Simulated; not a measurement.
# Phonons of CaNiSn in the AlB2 type, part 3 of 3

The plan: relax CaNiSn in the AlB2 type, check its phonons, and, if the lattice is stable, compute its Eliashberg function and ρ(T).

DFT PBE, scalar-relativistic, plane waves, PAW; PAW set soft_1.

So far, highest frequency, solved or plainly interpolated (cm⁻¹): step 5 (lattice stability: q 2×2×2, k 4×4×4) 219; step 6 (k-mesh 6×6×6, q mesh 3×3×2) 211. Also lowest on path (cm⁻¹): step 5 -57.8; step 6 -62.5. The relaxed cell has a = 4.468, c = 3.897 Å (conventional setting).

The structure was built from a prototype and need not be the compound's stable phase.

**7. Electron–phonon run: q 3×3×2, k 6×6×6, scattering 8×8×8**

Phonons, couplings and the Boltzmann equation in one run.

Contents of input.yaml:

```yaml
crystal:
  lattice:
    - [4.4684789302, -2.8843e-06, 0.0]
    - [-2.2342369672, 3.869817712, 0.0]
    - [0.0, 0.0, 3.8971982889]
  atoms:
    - { symbol: Ca, position: [0.0, 0.0, 0.0] }
    - { symbol: Sn, position: [0.3333333333, 0.6666666667, 0.5] }
    - { symbol: Ni, position: [0.6666666667, 0.3333333333, 0.5] }
kpoints:
  mp_grid: { grid: [6, 6, 6] }
hamiltonian:
  xc: pbe
  pseudopotentials: { kind: paw, paw: { folder: soft_1 } }
scf:
  occupations: { method: methfessel_paxton, width: 0.2 }
output:
  eigenvalues: true
phonons:
  method: dfpt
  qmesh: [3, 3, 2]
  temperatures: { t_max: 1000, t_step: 50 }
  qpath:
    path:
      - [[0.0, 0.0, 0.0], [0.5, 0.0, 0.0], [0.33333333, 0.33333333, 0.0], [0.0, 0.0, 0.0], [0.0, 0.0, 0.5], [0.5, 0.0, 0.5], [0.33333333, 0.33333333, 0.5], [0.0, 0.0, 0.5]]
      - [[0.5, 0.0, 0.5], [0.5, 0.0, 0.0]]
      - [[0.33333333, 0.33333333, 0.5], [0.33333333, 0.33333333, 0.0]]
    npoints: 10
  electrical_resistivity:
    mesh: [8, 8, 8]
    temperatures: [20.0, 50.0, 77.0, 100.0, 150.0, 200.0, 300.0, 400.0, 600.0, 800.0]
```

Started as:

```sh
$ dft run input.yaml --threads 4 --pin off --max-ram 12288MiB --backend cpu --events-out ev --progress --plain --runs-dir out
```

What it wrote:

```text
[the first part of the log is left out]
  E_xc         = -366.113741
  E_vxc        = -384.019291  (∫ρ·V_xc dr)
  E_paw        = -6896.698237  (= ΣΔE_a)
  E_vpaw       = -1004.464552  (= ΣTr[D̂ρ^β])
  E_aug_tail   = 0.001239  (compensation charges beyond the density's cutoff)
  E_ewald      = -4320.789259
  E_smearing   = -0.008455  (= −TS)
  E_closure    = -0.000000  (closes the sum)
  Σ components = -13682.065710   (vs F -13682.065710, Δ=0.00e0)
--- Band table (eV; the first three rows and the last of 28) ---
  k-point 0: bands = ["-92.3051", "-52.8042", "-52.8042", "-52.5667", "-30.5627", "-11.6095", "-11.6095", "-11.5512", "-10.7575", "-10.6984", "-10.6984", "-10.6120", "-10.6120", "1.3480", "7.9312", "7.9312", "8.6782", "9.1359", "9.1359", "10.8873", "10.8873", "11.6682", "11.8447", "13.1082", "14.4230", "14.4230"]
  k-point 1: bands = ["-92.3051", "-52.8042", "-52.8042", "-52.5667", "-30.5613", "-11.6077", "-11.6077", "-11.5772", "-10.7471", "-10.6972", "-10.6972", "-10.6153", "-10.6153", "1.5852", "7.9442", "7.9442", "8.4921", "9.0788", "9.0788", "10.1755", "11.1471", "11.1471", "12.5287", "13.5619", "13.5619", "13.6436"]
  k-point 2: bands = ["-92.3051", "-52.8042", "-52.8042", "-52.5669", "-30.5585", "-11.6285", "-11.6040", "-11.6040", "-10.7264", "-10.6933", "-10.6933", "-10.6233", "-10.6233", "2.1823", "7.3220", "7.9727", "7.9727", "8.9658", "8.9658", "9.5367", "11.8763", "11.8763", "12.9389", "12.9389", "13.4971", "14.4890"]
  k-point 27: bands = ["-92.3051", "-52.8042", "-52.8041", "-52.5669", "-30.5554", "-11.6532", "-11.6408", "-11.6099", "-10.7116", "-10.7116", "-10.6717", "-10.6259", "-10.6088", "3.6122", "6.8664", "7.6297", "8.5075", "8.8034", "8.8720", "9.0788", "9.5514", "9.8381", "10.6797", "13.7982", "14.8460", "15.0016"]
--- Phonons (Γ-DFPT): 6 representative perturbations + reference (Σ response iterations 29) ---
  ASR residual: 3.676e-5 → 0.000e0 eV/Å²; symmetrization residual: 3.719e-7 eV/Å²
  ASR residual per site (eV/Å²): 6.46e-6 3.68e-5 1.90e-5
  Γ frequencies (cm⁻¹): 0.00 0.00 0.00 105.94 160.44 160.44 177.75 201.09 201.09
--- Phonons (arbitrary-q DFPT): 6 irreducible q on the 3×3×2 mesh ---
  q = [0.0000, 0.0000, 0.0000] (star 1, of the zone-centre solve; hermiticity 9.31e-8, symmetrization 4.91e-9): -0.00 -0.00 0.00 105.94 160.44 160.44 177.75 201.09 201.09
  q = [0.0000, 0.0000, -0.5000] (star 1, 6 solved perturbations in 324 linear systems a pass and spin channel, the states on 80 of 216 k-point pairs; hermiticity 4.46e-8, symmetrization 1.95e-8): 30.05 70.70 75.47 75.47 152.89 152.89 163.54 192.03 192.03
  q = [0.0000, 0.3333, 0.0000] (star 6, 9 solved perturbations in 1116 linear systems a pass and spin channel, the states on 144 of 216 k-point pairs; hermiticity 4.09e-8, symmetrization 4.67e-9): 51.54 62.90 93.15 103.65 151.69 154.65 166.72 185.32 201.43
  q = [0.0000, 0.3333, -0.5000] (star 6, 9 solved perturbations in 1116 linear systems a pass and spin channel, the states on 144 of 216 k-point pairs; hermiticity 6.02e-8, symmetrization 1.61e-8): -53.03 37.73 87.08 100.19 152.80 164.33 166.14 190.59 197.86
  q = [0.3333, 0.3333, 0.0000] (star 2, 6 solved perturbations in 552 linear systems a pass and spin channel, the states on 144 of 216 k-point pairs; hermiticity 2.04e-8, symmetrization 5.01e-9): 85.02 85.82 87.90 90.55 145.50 161.37 164.54 189.04 197.14
  q = [0.3333, 0.3333, -0.5000] (star 2, 6 solved perturbations in 552 linear systems a pass and spin channel, the states on 144 of 216 k-point pairs; hermiticity 4.93e-8, symmetrization 2.32e-9): -51.72 -35.48 73.15 143.63 150.57 155.09 163.09 171.15 211.33
  sum rule: each row above includes the acoustic sum rule's correction from the zone centre's row sums; it moved no ω² by more than (0.30 cm⁻¹)²
  mesh force constants: q→R imaginary residual 1.45e-16; ASR residual 3.676e-5 → 0.000e0 eV/Å²; symmetrization residual 5.329e-15 eV/Å²
  interpolated dispersion: 93 rows × 9 modes
  density of states and harmonic sums: on the 18×18×16 q-mesh, interpolated from the force constants of a 3×3×2 supercell (no non-analytic term)
  largest difference from the sums on the solved wave vectors: F 9.36e-2 eV, S 1.19e-4 and C_V 2.72e-5 eV/K
  zero-point energy: 0.069932 eV/cell   skipped modes (ω ≤ 0): 144, of them read as no rigid motion or as one in doubt: 141 (4.269e-1 modes/cell left out, lowest -62.47 cm⁻¹)   left out of the sums: 4.75e-2 of the cell's modes: C_V's classical limit lies that fraction below 3 k_B per atom; for a crystal, a wire or a layer, F and S can be off by more, and a phonons.interpolated_qmesh denser along its periods is the remedy for the sampling
Error: electrical resistivity: the mode of lowest frequency at the wavevector [0.0000, -0.5000, -0.5000] is imaginary, -62.47 cm⁻¹ (written negative): the force constants describe an unstable lattice; relax the structure, enlarge phonons.supercell (under dfpt, kpoints.mp_grid), or, with a block electrical_resistivity or superconductivity, name a file of force constants under which the crystal is stable (phonons.electron_phonon_force_constants)
The harmonic force constants that this run solved are whole in <dir>
```

Wall time 2.8 min (4 threads of Intel Xeon Platinum 8488C (Sapphire Rapids), shared host); peak memory 1 GiB.

The run ended with an error.

The program's message: “electrical resistivity: the mode of lowest frequency at the wavevector [0.0000, -0.5000, -0.5000] is imaginary, -62.47 cm⁻¹ (written negative): the force constants describe an unstable lattice; relax …”

The run stops because a mode is imaginary on the scattering mesh, where no scattering rate is defined; denser k meshes, other smearings and, between solved wavevectors, finer q meshes show whether the instability is real.

**8. Summary of results**

| Property | Result |
| --- | --- |
| phonon run of the rows without a label of their own | PBE, q 3×3×2, k 6×6×6 |
| softest mode on the q mesh | -53 cm⁻¹ at q = (0, 0.333, 0.5) |
| highest frequency, solved or plainly interpolated | 211 cm⁻¹ |

What this shows: The lattice is dynamically unstable at this level: a mode at q = (0, 0.333, 0.5) is imaginary, 53i cm⁻¹, so no harmonic coupling constant or resistivity is defined for this structure. These meshes are coarse, and single modes of a metal can move by tens of cm⁻¹ with the k mesh. The coarser mesh found an imaginary mode at another wavevector, which this mesh lacks. The phonon runs are not spin-polarised. The structure was built by hand as an ordered model, and its stability against other phases was not tested.

[Logs are printed without paths, hosts, clocks, repeated set-up lines and the standing remarks that a program may print on its own settings, such as how far it seeks lower states.]

[Hosts, paths, dates, database ids (printed as entryN), source tags and the programs' standing remarks are cut or masked in the printed files.]
